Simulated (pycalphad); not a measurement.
Computed with pycalphad from the COST 507 light-alloy database (1999), at 1 atm. The database dates from 1999; later assessments differ in places, in temperatures and in the compounds included. Not assessed as a whole: an extrapolation from subsystems, which can miss ternary compounds. Kinetics are ignored, which matters at the lower temperatures.

Question: How does the equilibrium phase assembly of Al-3.127Cu-11.27Zn (wt.%) change on cooling from 1100 K to 350 K?

Answer: 
```tsv
T (K)	phases above	phases below
905.0	liquid	fcc + liquid
805.5	fcc + liquid	bcc + fcc + liquid
805.4	bcc + fcc + liquid	bcc + fcc
692.5	bcc + fcc	ALCU_THETA + bcc + fcc
440 ± 1	ALCU_THETA + bcc + fcc	ALCU_THETA + fcc + hcp (Zn)
```
Changes were sought between steps of 25 K, so a narrower field can be missed.

Database names, with the compositions (at.%) that they take in these runs: ALCU_THETA: Al 67 Cu 33.
